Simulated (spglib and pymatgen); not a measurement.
Space group Pnma (No. 62); a = 7.3065 Å, b = 4.4540 Å, c = 8.6792 Å, α = 90.00°, β = 90.00°, γ = 90.00°

```tsv
atom	site	symmetry	x	y	z
La	4c	.m.	0.0120	0.7500	0.3112
Ni	4c	.m.	0.2184	0.2500	0.0963
Sn	4c	.m.	0.3446	0.2500	0.4339
H	4c	.m.	0.4371	0.2500	0.0809
```

### Question
Describe the stacking of atomic layers parallel to (010) and the surface mesh of an ideal cut.

### Answer
Surface mesh 7.307 Å × 8.679 Å, angle 90.0°, area 63.41 Å². The stacking repeats (up to a lateral shift) every 4.454 Å. Layers (atoms within 0.1 Å grouped), per mesh:

| layer | height (Å) | atoms | gap to next (Å) |
|---|---|---|---|
| 1 | 0.00 | H2 La2 Ni2 Sn2 | 2.23 |
| 2 | 2.23 | H2 La2 Ni2 Sn2 | 2.23 |

Coordinates from mp-510577 of the Materials Project (computed, not measured). Worked out with spglib and pymatgen to 0.01 Å.
